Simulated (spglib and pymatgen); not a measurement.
**CsTmZnSe₃: a form to analyse**

An unreduced description of a crystal follows.

```
CELL_PARAMETERS angstrom
     -0.89570    -4.54029    -7.00575
    -10.82043    -1.98829     3.89480
      8.40867     5.29611    -4.50737
ATOMIC_POSITIONS crystal
  Cs 0.89419 0.06685 0.20584
  Cs 0.86343 0.55147 0.19046
  Se 0.48679 0.86315 0.50214
  Se 0.60923 0.42437 0.75735
  Se 0.14839 0.19395 0.63895
  Se 0.14839 0.19395 0.02693
  Se 0.27083 0.75517 0.89416
  Se 0.60923 0.42437 0.36937
  Tm 0.37881 0.80916 0.69815
  Tm 0.37881 0.80916 0.19815
  Zn 0.45799 0.34875 0.48774
  Zn 0.29963 0.26957 0.90856
```

Q: Determine the space group and list the independent atoms.

A: Orthorhombic, point group mmm, Pearson symbol oS24; the primitive cell holds 12 atoms. Sites, in one of the equivalent choices of origin:

Space group Cmcm (No. 63); a = 4.139 Å, b = 16.274 Å, c = 10.912 Å, α = β = γ = 90.00°

| atom | site | symmetry | x | y | z |
|---|---|---|---|---|---|
| Cs | 4c | m2m | 0.0000 | 0.7423 | 0.2500 |
| Tm | 4a | 2/m.. | 0.0000 | 0.0000 | 0.0000 |
| Zn | 4c | m2m | 0.0000 | 0.4604 | 0.2500 |
| Se | 8f | m.. | 0.0000 | 0.3848 | 0.0560 |
| Se | 4c | m2m | 0.0000 | 0.0540 | 0.2500 |

Coordinates from mp-505713 of the Materials Project (computed, not measured). By spglib and pymatgen, symprec 0.01 Å.
